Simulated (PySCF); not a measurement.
A structure optimised at B3LYP-D3(BJ)/def2-SVP, used in a PySCF frequency run:

```xyz
6

Sb     0.0357    -0.5920     1.0695
F      0.2504    -2.4168     0.3857
Te     1.9396     0.6787    -0.5382
H      3.1702    -0.1297     0.2590
Te    -2.0197     0.3173    -0.5959
H     -3.0803     0.2814     0.6988
```

Q: Write its SMILES and formula.

A: [F][Sb]([TeH])[TeH], FH2SbTe2

Q: What are its rotational constants (standard atomic weights)?

A: 1.1393, 0.46668, 0.35675 GHz
